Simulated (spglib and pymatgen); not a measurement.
**La3Te4: a form to analyse**

This cell was written in a non-standard basis with a shifted origin.

```yaml
crystal:
  lattice:
    - [-9.70569, 9.70569, 0.00000]
    - [-4.85285, 14.55854, -4.85285]
    - [9.70569, 0.00000, -9.70569]
  atoms:
    - { symbol: La, position: [0.30842, 0.61869, 0.07784] }
    - { symbol: La, position: [0.55842, 0.11869, 0.07784] }
    - { symbol: La, position: [0.55842, 0.61869, 0.45284] }
    - { symbol: La, position: [0.68342, 0.61869, 0.20284] }
    - { symbol: La, position: [0.30842, 0.11869, 0.20284] }
    - { symbol: La, position: [0.68342, 0.11869, 0.45284] }
    - { symbol: Te, position: [0.83344, 0.71867, 0.22786] }
    - { symbol: Te, position: [0.98346, 0.71867, 0.72786] }
    - { symbol: Te, position: [0.33344, 0.21867, 0.72786] }
    - { symbol: Te, position: [0.58334, 0.31875, 0.77780] }
    - { symbol: Te, position: [0.98346, 0.21867, 0.22786] }
    - { symbol: Te, position: [0.83344, 0.21867, 0.57784] }
    - { symbol: Te, position: [0.58334, 0.81875, 0.77780] }
    - { symbol: Te, position: [0.33344, 0.71867, 0.57784] }
```

Question: Find the space group, the conventional cell and the occupied Wyckoff positions.

Answer: Cubic, point group -43m, Pearson symbol cI28; the primitive cell holds 14 atoms. Sites, in one of the equivalent choices of origin:

Space group I-43d (No. 220); a = b = c = 9.7057 Å, α = β = γ = 90.00°

```
atom  site  symmetry       x       y       z
----  ----  --------  ------  ------  ------
La     12a      -4..  0.0000  0.2500  0.3750
Te     16c       .3.  0.0750  0.0750  0.0750
```

Structure: Materials Project mp-879, relaxed with DFT. Analysis: spglib and pymatgen, 0.01 Å.
